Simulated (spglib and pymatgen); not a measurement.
## GdTlPd structure problem

An unreduced description of a crystal follows.

```
CELL_PARAMETERS angstrom
     -1.70776    -0.76364     3.37558
      4.84376    -6.02960     1.08650
      5.09525     0.30699     7.05953
ATOMIC_POSITIONS crystal
  Gd 0.07737 0.43993 0.13828
  Gd 0.27015 0.03632 0.94550
  Gd 0.67376 0.63271 0.54189
  Pd 0.84043 0.36965 0.87522
  Pd 0.67376 0.03632 0.54189
  Pd 0.50710 0.70298 0.20856
  Tl 0.17376 0.30071 0.54189
  Tl 0.43815 0.03632 0.27750
  Tl 0.90937 0.77193 0.80628
```

### Question
Determine the space group and list the independent atoms.

### Answer
Hexagonal, point group -6m2, Pearson symbol hP9; the primitive cell holds 9 atoms. Sites, in one of the equivalent choices of origin:

Space group P-62m (No. 189); a = 7.8102 Å, b = 7.8102 Å, c = 3.8593 Å, α = 90.00°, β = 90.00°, γ = 120.00°

| atom | site | symmetry | x | y | z |
|---|---|---|---|---|---|
| Gd | 3g | m2m | 0.4036 | 0.4036 | 0.5000 |
| Tl | 3f | m2m | 0.0000 | 0.2644 | 0.0000 |
| Pd | 2c | -6.. | 0.3333 | 0.6667 | 0.0000 |
| Pd | 1b | -62m | 0.0000 | 0.0000 | 0.5000 |

The structure is the DFT-relaxed one (GGA, GGA+U or r2SCAN) of Materials Project entry mp-30692. (spglib and pymatgen; tolerance 0.01 Å.)
